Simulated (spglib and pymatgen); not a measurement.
GdCo$_{3}$B$_{2}$ in P6/mmm

Space group P6/mmm (No. 191); a = b = 5.0595 Å, c = 2.9326 Å, α = β = 90.00°, γ = 120.00°

| atom | site | symmetry | x | y | z |
|---|---|---|---|---|---|
| Gd | 1a | 6/mmm | 0.0000 | 0.0000 | 0.0000 |
| Co | 3g | mmm | 0.5000 | 0.5000 | 0.5000 |
| B | 2c | -6m2 | 0.3333 | 0.6667 | 0.0000 |

Generate every atomic position in the conventional cell.

6 atoms, in fractional coordinates:

```json
[
 {"atom": "Gd", "x": "0.0000", "y": "0.0000", "z": "0.0000"},
 {"atom": "Co", "x": "0.0000", "y": "0.5000", "z": "0.5000"},
 {"atom": "Co", "x": "0.5000", "y": "0.0000", "z": "0.5000"},
 {"atom": "Co", "x": "0.5000", "y": "0.5000", "z": "0.5000"},
 {"atom": "B", "x": "0.3333", "y": "0.6667", "z": "0.0000"},
 {"atom": "B", "x": "0.6667", "y": "0.3333", "z": "0.0000"}
]
```

Structure: Materials Project mp-21252, relaxed with DFT. Analysis: spglib and pymatgen, 0.01 Å.
